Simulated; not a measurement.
Input file for the program: R-wB97M-V/def2-TZVPPD on CH4O (SMILES CO) with ghost functions, monomers drawn apart or pushed together. Files ending in .json are basis or fitting sets from the Basis Set Exchange.

Input for the program:
```yaml
crystal:
  periodic: [false, false, false]
  atoms:
    - {symbol: C, position_ang: [-0.19355959, -1.06154927, 6.66364940]}
    - {symbol: O, position_ang: [-0.53960883, 0.26036790, 6.29063540]}
    - {symbol: H, position_ang: [-0.79226233, -1.81302207, 6.13477844]}
    - {symbol: H, position_ang: [-0.39226723, -1.15796181, 7.73075676]}
    - {symbol: H, position_ang: [0.86771042, -1.27795025, 6.49150024]}
    - {symbol: H, position_ang: [-0.39227228, 0.35205485, 5.33945075]}
basis:
  gaussian:
    orbitals: def2-TZVPPD.json
    ghost_atoms:
      - {symbol: P, position_ang: [-0.15490341, 0.32333647, 0.75781657]}
      - {symbol: H, position_ang: [-0.75203740, -0.80812252, 0.15114797]}
      - {symbol: H, position_ang: [-0.80977409, 1.25746452, -0.08037512]}
      - {symbol: H, position_ang: [1.01898219, 0.26709143, -0.03168653]}
hamiltonian:
  xc: {name: wB97M-V}
scf: {lower_state_search: off}
```

It printed:

```
WARN dft: RAYON_NUM_THREADS=2 ignored (pool sized by the plan → 2); use --threads N
Functional definition: wB97M-V
these checks for a lower state are left out or cut short: stability, starts, cluster_reference, orbital_swaps, neighbouring_geometries, increment
integrals: 0.16 GiB planned
1061 factors; their error is unknown
integrals: 0.19 GiB planned
341 factors; integrals over basis functions are off by at most 3.6e-5 eV
mean field: 1.33 GiB planned
mean field evaluation 1: about -3145.9497 eV, gradient 4.0e1 eV
mean field evaluation 2: about -3146.1018 eV, gradient 4.2e1 eV
mean field evaluation 4: about -3148.8944 eV, gradient 1.3e0 eV
mean field evaluation 8: about -3148.8917 eV, gradient 4.7e-1 eV
mean field evaluation 16: about -3148.8920 eV, gradient 8.6e-6 eV
mean field -3148.89195427 eV, -115.7196449237 hartree, gradient 8.6e-6 eV, S^2 0.000000; 0 other end points of the search recorded, 0 dependent functions left out
reference -3148.89200145 eV, -115.7196466577 hartree; 9, 9 occupied and 235, 235 virtual orbitals, 1061 factors
Total energy: -3148.89200145 eV, -115.7196466577 hartree
Checks for a lower state left out: stability, starts, cluster_reference, orbital_swaps, neighbouring_geometries, increment
```

The run converged.

Cost: very roughly 7 core-seconds.
